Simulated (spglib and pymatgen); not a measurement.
A powder of In$_{2}$S$_{3}$ is tetragonal.

Simulated powder pattern, Mo Kα, λ = 0.71073 Å (kinematic, ideal powder, no thermal factors, no anomalous dispersion; the 18 strongest lines at most, above 1 %, up to 2θ = 45°):

```
2θ (°)  I/Imax (%)
------  ----------
6.50            42
7.91            15
10.62           25
12.45           47
12.46          100
13.01           15
15.02           23
15.04           44
19.56           20
19.57           12
19.58           39
21.32           77
21.33           39
24.77           14
26.19           16
29.11           19
30.35           12
37.39           23
```

Task: Assign Miller indices and find the cell.

Result: Centring I, a = b = 7.6800 Å, c = 32.6195 Å, α = β = γ = 90.00°. Lines: 6.50° (103), 7.91° (112), 10.62° (116)+(200), 12.45° (109), 12.46° (213), 13.01° (206), 15.02° (0 0 12), 15.04° (220), 19.56° (1 0 15), 19.57° (309), 19.58° (323), 21.32° (2 2 12), 21.33° (400), 24.77° (419), 26.19° (4 0 12), 29.11° (523)+(439), 30.35° (440), 37.39° (6 2 12). The structure behind the pattern has space group I4₁/amd, origin choice 1 (No. 141); the lines alone need not fix it.

Coordinates from mp-22216 of the Materials Project (computed, not measured). Analysis: spglib and pymatgen, 0.01 Å.
